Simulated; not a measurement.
Diatomics of H, each in the spin that came lowest. Constants are fits to seven points; singlets stay restricted, spin–orbit terms are absent, and elements to Kr are non-relativistic.

Comparison levels: CCSD(T)/CBS(aug-cc-pV(Q+d)Z, aug-cc-pV(5+d)Z) for AlH (2S+1 = 1); CCSD(T)/CBS(aug-cc-pV(T+d)Z, aug-cc-pV(Q+d)Z) for SiH (2S+1 = 2); CCSD(T)/CBS(aug-cc-pVQZ, aug-cc-pV5Z) for H2 (2S+1 = 1), NH (2S+1 = 3); CCSD(T)/CBS(aug-cc-pVTZ, aug-cc-pVQZ) for OH (2S+1 = 2). Inner cores are frozen. CBS: X⁻³ on the correlation energy.

Computed with the unnamed code.

Question: Order SiH (2S+1 = 2), OH (2S+1 = 2), AlH (2S+1 = 1), H2 (2S+1 = 1), NH (2S+1 = 3) by the bond length r_e at the comparison level, lowest first.

Answer: H2 (2S+1 = 1) (0.741 Å), OH (2S+1 = 2) (0.970 Å), NH (2S+1 = 3) (1.037 Å), SiH (2S+1 = 2) (1.522 Å), AlH (2S+1 = 1) (1.650 Å)

Coupled-cluster runs raised doubts (unstable or contaminated determinant, T1, other roots) for AlH (2S+1 = 1).
